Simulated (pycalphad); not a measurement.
All values are pycalphad results on the COST 507 light-alloy database (1999) (1 atm), not direct measurements. The database dates from 1999; later assessments differ in places, in temperatures and in the compounds included. Diffusion is slow at the low end, where real alloys seldom reach equilibrium.

**Al-0.3253Li-6.369Cu (wt.%): equilibrium cooling sequence**

| T (K) | phases above | phases below |
|---|---|---|
| 917.1 | liquid | fcc + liquid |
| 813.4 | fcc + liquid | ALCU_THETA + fcc + liquid |
| 813.2 | ALCU_THETA + fcc + liquid | ALCU_THETA + fcc |
| 720.7 | ALCU_THETA + fcc | ALCULI_TB + ALCU_THETA + fcc |
| 661.6 | ALCULI_TB + ALCU_THETA + fcc | ALCULI_TB + fcc |
| 514.3 | ALCULI_TB + fcc | ALCULI_T1 + ALCULI_TB + fcc |

Changes were sought between steps of 25 K, so a narrower field can be missed.

Database names, with the compositions (at.%) that they take in these runs: ALCU_THETA: Al 67 Cu 32; ALCULI_TB: Al 60 Cu 32 Li 8; ALCULI_T1: Al 50 Li 25 Cu 25.
